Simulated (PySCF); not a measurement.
Te(Cl)(SeH) (ClHSeTe), SMILES [SeH][Te]Cl.

Geometry: PBE0-D3(BJ)/def2-SVP. The def2 effective core potentials stand for the cores of Te; spin–orbit coupling is left out. The values are those of a single conformer.

The numbers are results of r2SCAN/def2-TZVPD (PySCF), not measurements.

The molecule is in vacuum.

| Item | Value |
|---|---|
| total energy | -3130.50125 hartree |
| highest occupied level | -5.87 eV |
| lowest empty level | -3.33 eV |
| orbital gap | 2.54 eV |
| dipole moment | 2.08 D |
| quadrupole, principal values (traceless, Buckingham form, about the centre of nuclear charge) | -4.92, -0.87, 5.78 D·Å |
| mean static polarisability | 87.7 bohr³ (13.00 Å³) |
| polarisability, principal values | 66.8, 80.6, 115.7 bohr³ |
